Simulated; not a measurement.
Input file for the program: U-CCSD(T)/def2-TZVPP on MgS-, 2S+1 = 2, a spin state set in the input, which need not be the lowest, a point of a bond scan (R = 2.209 Å). Charge -1.

Input for the program:
```yaml
crystal:
  periodic: [false, false, false]
  atoms:
    - {symbol: Mg, position_ang: [0.00000000, 0.00000000, 0.00000000]}
    - {symbol: S, position_ang: [0.00000000, 0.00000000, 2.20857100]}
basis:
  gaussian:
    orbitals: def2-TZVPP
total_charge: -1
magnetization: {spin_polarized: true, initial_magnetization: 1}
correlation: {method: ccsd_t, electrons: valence}
output: {orbitals: {seedname: ./end}}
```

Give the final energy of this run.

-597.5933 hartree (reference determinant -597.1927, T1 diagnostic 0.020).

How many basis functions does it have, and what does it roughly cost on one machine?

74 functions; roughly 40 core-seconds.
